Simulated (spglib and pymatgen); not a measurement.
Total pair distribution g(r) of the ideal crystal, all pairs weighted alike, broadened by a Gaussian of σ = 0.08 Å:

```json
[
 {"r (Å)": "2.4", "g(r)": "0.00"},
 {"r (Å)": "2.5", "g(r)": "0.02"},
 {"r (Å)": "2.6", "g(r)": "0.30"},
 {"r (Å)": "2.7", "g(r)": "1.65"},
 {"r (Å)": "2.8", "g(r)": "3.27"},
 {"r (Å)": "2.9", "g(r)": "2.05"},
 {"r (Å)": "3.0", "g(r)": "0.51"},
 {"r (Å)": "3.1", "g(r)": "0.84"},
 {"r (Å)": "3.2", "g(r)": "0.88"},
 {"r (Å)": "3.3", "g(r)": "0.87"},
 {"r (Å)": "3.4", "g(r)": "2.88"},
 {"r (Å)": "3.5", "g(r)": "3.86"},
 {"r (Å)": "3.6", "g(r)": "2.21"},
 {"r (Å)": "3.7", "g(r)": "1.40"},
 {"r (Å)": "3.8", "g(r)": "1.34"},
 {"r (Å)": "3.9", "g(r)": "1.20"},
 {"r (Å)": "4.0", "g(r)": "0.38"},
 {"r (Å)": "4.1", "g(r)": "0.03"},
 {"r (Å)": "4.2", "g(r)": "0.01"},
 {"r (Å)": "4.3", "g(r)": "0.13"},
 {"r (Å)": "4.4", "g(r)": "0.26"},
 {"r (Å)": "4.5", "g(r)": "0.11"},
 {"r (Å)": "4.6", "g(r)": "0.03"},
 {"r (Å)": "4.7", "g(r)": "0.31"},
 {"r (Å)": "4.8", "g(r)": "1.09"},
 {"r (Å)": "4.9", "g(r)": "1.45"},
 {"r (Å)": "5.0", "g(r)": "1.49"},
 {"r (Å)": "5.1", "g(r)": "0.90"},
 {"r (Å)": "5.2", "g(r)": "0.83"},
 {"r (Å)": "5.3", "g(r)": "1.14"},
 {"r (Å)": "5.4", "g(r)": "1.32"},
 {"r (Å)": "5.5", "g(r)": "1.24"},
 {"r (Å)": "5.6", "g(r)": "1.56"},
 {"r (Å)": "5.7", "g(r)": "1.36"},
 {"r (Å)": "5.8", "g(r)": "1.08"},
 {"r (Å)": "5.9", "g(r)": "0.78"},
 {"r (Å)": "6.0", "g(r)": "0.61"}
]
```

Question: Which structure gives this pair distribution?
A) Lu5Ir3, P6₃/mcm (No. 193), a = b = 8.1658 Å, c = 6.0826 Å, α = β = 90.00°, γ = 120.00°
B) Lu3Ir, Pnma (No. 62), a = 7.1614 Å, b = 9.0309 Å, c = 6.2351 Å, α = β = γ = 90.00°
C) LuIr, Pm-3m (No. 221), a = b = c = 3.3285 Å, α = β = γ = 90.00°
D) Ge4Ir, P3₁21 (No. 152), a = b = 6.2347 Å, c = 7.8000 Å, α = β = 90.00°, γ = 120.00°

Answer: B, Lu3Ir, Pnma (No. 62), a = 7.1614 Å, b = 9.0309 Å, c = 6.2351 Å, α = β = γ = 90.00°

Other candidates: LuIr, DFT-relaxed, Materials Project mp-1529; Lu5Ir3, DFT-relaxed, Materials Project mp-1105600; Ge4Ir, DFT-relaxed, Materials Project mp-489.

The structure is the DFT-relaxed one (GGA, GGA+U or r2SCAN) of Materials Project entry mp-1189562. Analysis: spglib and pymatgen, 0.01 Å.
